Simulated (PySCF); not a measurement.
Gas-phase reaction: 2 TiCl3NH2 + 3 Cl2 = 2 TiCl4 + 4 HCl + N2

Energies from PySCF, thermal terms from the rigid-rotor harmonic-oscillator model, ideal gas at 1 bar. † marks an energy on the PBE0/def2-TZVP geometry and frequencies. MP2 and CCSD(T) freeze the core. All species are closed-shell singlets. B3LYP is the form with VWN-RPA correlation. TiCl3NH2: computed as isolated molecules; such fragments, hydroxides, amides, oligomers or adducts are transient or little studied in the gas. MP2 isn't extrapolated to the basis-set limit; its ΔH°(298 K) is -729.9 kJ in def2-SVP and -650.1 kJ in def2-TZVPP. CCSD(T) isn't extrapolated to the basis-set limit. The harmonic model lacks anharmonicity and excited electronic states, which grow with temperature; levels with a mode under 35 cm⁻¹ are left out. Soft modes under 120 cm⁻¹ make the harmonic entropy rough for TiCl3NH2, TiCl4. Warning, large T1 diagnostic: TiCl4, TiCl3NH2 (CCSD(T)/def2-SVP†).

ΔH° and ΔS° at 298 K: B3LYP/def2-TZVP† -561 kJ, 195 J/K; BLYP/def2-TZVP† -561 kJ, 195 J/K; CCSD(T)/def2-SVP† -691 kJ, 195 J/K; MP2/def2-SVP† -730 kJ, 195 J/K.

Q: With the heat capacities included, give log10 K (1 bar) at 500, 800, 1200, 1600, 2500 K from B3LYP/def2-TZVP†, BLYP/def2-TZVP†, CCSD(T)/def2-SVP†, MP2/def2-SVP†.

A: 
```
T (K)  B3LYP/def2-TZVP†  BLYP/def2-TZVP†  CCSD(T)/def2-SVP†  MP2/def2-SVP†
-----  ----------------  ---------------  -----------------  -------------
500                68.8             68.8               82.3           86.5
800                46.8             46.8               55.2           57.8
1200               34.4             34.4               40.1           41.8
1600               28.2             28.2               32.4           33.7
2500               21.2             21.2               24.0           24.8
```
